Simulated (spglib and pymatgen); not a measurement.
**TbTe: one structure**

Space group P-6m2 (No. 187); a = b = 4.110 Å, c = 4.067 Å, α = β = 90.00°, γ = 120.00°

```json
[
 {"atom": "Tb", "site": "1f", "symmetry": "-6m2", "x": "0.6667", "y": "0.3333", "z": "0.5000"},
 {"atom": "Te", "site": "1c", "symmetry": "-6m2", "x": "0.3333", "y": "0.6667", "z": "0.0000"}
]
```

Question: Which reflections appear in the electron diffraction pattern down [101]?

Answer: one of each Friedel pair, out to 0.89 1/Å (kinematic intensities, thin crystal, no double diffraction; above 0.5 % of the strongest):

| hkl | g (1/Å) | d (Å) | I (%) |
|---|---|---|---|
| 010 | 0.281 | 3.559 | 49 |
| 1 0 -1 | 0.373 | 2.679 | 100 |
| 1 -1 -1 | 0.373 | 2.679 | 100 |
| 020 | 0.562 | 1.780 | 17 |
| 2 -1 -2 | 0.692 | 1.446 | 44 |
| 2 0 -2 | 0.747 | 1.339 | 9.5 |
| 2 -2 -2 | 0.747 | 1.339 | 9.5 |
| 1 2 -1 | 0.783 | 1.277 | 25 |
| 1 -3 -1 | 0.783 | 1.277 | 25 |
| 030 | 0.843 | 1.186 | 29 |
| 2 1 -2 | 0.891 | 1.122 | 6.4 |
| 2 -3 -2 | 0.891 | 1.122 | 6.4 |

The structure is the DFT-relaxed one (GGA, GGA+U or r2SCAN) of Materials Project entry mp-867290. By spglib and pymatgen, symprec 0.01 Å.
